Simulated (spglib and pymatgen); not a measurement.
MnZn3: one structure

Space group Pm-3m (No. 221); a = b = c = 3.8089 Å, α = β = γ = 90.00°

```json
[
 {"atom": "Mn", "site": "1a", "symmetry": "m-3m", "x": "0.0000", "y": "0.0000", "z": "0.0000"},
 {"atom": "Zn", "site": "3c", "symmetry": "4/mm.m", "x": "0.0000", "y": "0.5000", "z": "0.5000"}
]
```

Question: Which reflections appear in the electron diffraction pattern down [011]?

Answer: one of each Friedel pair, out to 0.91 1/Å (kinematic intensities, thin crystal, no double diffraction; above 0.5 % of the strongest):

| hkl | g (1/Å) | d (Å) | I (%) |
|---|---|---|---|
| 1 1 -1 | 0.455 | 2.199 | 100 |
| 1 -1 1 | 0.455 | 2.199 | 100 |
| 200 | 0.525 | 1.904 | 78 |
| 0 2 -2 | 0.743 | 1.347 | 41 |
| 3 1 -1 | 0.871 | 1.148 | 29 |
| 3 -1 1 | 0.871 | 1.148 | 29 |
| 2 2 -2 | 0.909 | 1.100 | 27 |
| 2 -2 2 | 0.909 | 1.100 | 27 |

Structure: Materials Project mp-11504, relaxed with DFT. Analysis: spglib and pymatgen, 0.01 Å.
